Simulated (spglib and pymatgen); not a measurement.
# YIn3: one structure

```yaml
crystal:
  lattice:
    - [4.62564, 0.00000, 0.00000]
    - [0.00000, 4.62564, 0.00000]
    - [0.00000, 0.00000, 4.62564]
  atoms:
    - { symbol: Y, position: [0.00000, 0.00000, 0.00000] }
    - { symbol: In, position: [0.00000, 0.50000, 0.50000] }
    - { symbol: In, position: [0.50000, 0.00000, 0.50000] }
    - { symbol: In, position: [0.50000, 0.50000, 0.00000] }
```

### Question
Compute the reciprocal basis b1, b2, b3 (a_i·b_j = 2π δ_ij).

### Answer
rows in 1/Å:
```
1.3583  0.0000  0.0000
0.0000  1.3583  0.0000
0.0000  0.0000  1.3583
```

Zone volume 2.506 Å⁻³.

### Question
Reduce the Γ-centred 10×10×10 Monkhorst–Pack mesh by symmetry and time reversal: how many points are left?

### Answer
56 of 1000.

### Question
Which high-symmetry points and path would a band plot use?

### Answer
Several could match; the one computed here: the path of Hinuma et al. (seekpath, lattice type cP2): Γ–X, X–M, M–Γ, Γ–R, R–X, R–M.

```
point      k1      k2      k3
-----  ------  ------  ------
Γ      0.0000  0.0000  0.0000
X      0.0000  0.5000  0.0000
M      0.5000  0.5000  0.0000
R      0.5000  0.5000  0.5000
```

The structure is the DFT-relaxed one (GGA, GGA+U or r2SCAN) of Materials Project entry mp-20131. Worked out with spglib and pymatgen to 0.01 Å.
